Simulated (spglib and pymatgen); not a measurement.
## NaSbF4 in P2₁/c

Space group P2₁/c (No. 14); a = 7.9790 Å, b = 5.4537 Å, c = 8.4098 Å, α = γ = 90.00°, β = 94.99°

```csv
atom,site,symmetry,x,y,z
Na,4e,1,0.1342,0.7087,0.1632
Sb,4e,1,0.3351,0.2111,0.3655
F,4e,1,0.8256,0.4306,0.0844
F,4e,1,0.1181,0.3880,0.3381
F,4e,1,0.6071,0.0136,0.2745
F,4e,1,0.2768,0.0711,0.1512
```

Task: Expand the sites to the full conventional cell.

Result: 24 atoms, in fractional coordinates:

| atom | x | y | z |
|---|---|---|---|
| Na | 0.1342 | 0.7087 | 0.1632 |
| Na | 0.1342 | 0.7913 | 0.6632 |
| Na | 0.8658 | 0.2087 | 0.3368 |
| Na | 0.8658 | 0.2913 | 0.8368 |
| Sb | 0.3351 | 0.2111 | 0.3655 |
| Sb | 0.3351 | 0.2889 | 0.8655 |
| Sb | 0.6649 | 0.7111 | 0.1345 |
| Sb | 0.6649 | 0.7889 | 0.6345 |
| F | 0.1744 | 0.5694 | 0.9156 |
| F | 0.1744 | 0.9306 | 0.4156 |
| F | 0.8256 | 0.0694 | 0.5844 |
| F | 0.8256 | 0.4306 | 0.0844 |
| F | 0.1181 | 0.1120 | 0.8381 |
| F | 0.1181 | 0.3880 | 0.3381 |
| F | 0.8819 | 0.6120 | 0.6619 |
| F | 0.8819 | 0.8880 | 0.1619 |
| F | 0.3929 | 0.5136 | 0.2255 |
| F | 0.3929 | 0.9864 | 0.7255 |
| F | 0.6071 | 0.0136 | 0.2745 |
| F | 0.6071 | 0.4864 | 0.7745 |
| F | 0.2768 | 0.0711 | 0.1512 |
| F | 0.2768 | 0.4289 | 0.6512 |
| F | 0.7232 | 0.5711 | 0.3488 |
| F | 0.7232 | 0.9289 | 0.8488 |

Coordinates from mp-29269 of the Materials Project (computed, not measured). (spglib and pymatgen; tolerance 0.01 Å.)
